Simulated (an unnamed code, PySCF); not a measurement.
Dissociation curve of Al2, triplet. Each curve is given relative to its own lowest point near equilibrium.

| R / Å | A | B | C | D |
|---|---|---|---|---|
| 2.44 | 4.5 | 17.3 | 4.7 | 2.3 |
| 2.59 | 7.7 | 4.3 | 4.4 | 4.3 |
| 2.64 | 4.0 | 1.6 | 1.7 | 1.7 |
| 2.73 | 0.5 | 0.0 | 0.0 | 0.0 |
| 2.78 | 0.0 | 0.5 | 0.4 | 0.4 |
| 2.91 | 2.3 | 5.3 | 5.0 | 4.5 |
| 3.01 | 6.6 | 11.4 | 11.0 | 10.0 |
| 3.12 | 13.1 | 19.8 | 19.0 | 17.5 |
| 3.35 | 29.5 | 41.2 | 38.0 | 35.7 |
| 3.68 | 54.1 | 71.8 | 64.7 | 63.3 |
| 4.11 | 80.6 | 96.6 | 91.8 | 95.5 |
| 4.46 | 95.5 | 106.6 | 106.4 | 116.2 |
| 4.88 | — | 112.9 | — | 130.1 |
| 5.43 | — | 116.9 | — | 138.4 |
| 6.02 | — | 118.9 | — | 142.0 |
| 6.75 | — | 120.1 | — | 143.6 |
| 7.41 | — | 120.5 | — | 144.2 |
| 8.35 | — | 120.9 | — | 144.6 |

Energies in kJ/mol.

Which curve belongs to which method? The methods are CASSCF(6,8)/cc-pVTZ run with the unnamed code; FIC MRCISD+Q on CASSCF(6,8)/cc-pVTZ, frozen core run with the unnamed code; CCSD on UHF/cc-pVTZ, frozen core run with the unnamed code; PySCF with unrestricted TPSSh/cc-pVTZ.

A is CASSCF(6,8); B is UCCSD; C is MRCISD+Q; D is UKS-TPSSh.

Dashes: no converged value, or the column stops at the first point that the program doubted or that broke a chosen test of continuity, which isn't proof of a fault.

The scan ran from 2.18 to 8.35 Å; beyond the distances shown one of the unrestricted levels run for this scan, shown here or not, changes its spin distribution in one step. The unrestricted determinant behind UCCSD is spin-contaminated at 2.44 Å (<S²> up to 2.2, against 2.00 for a pure triplet).
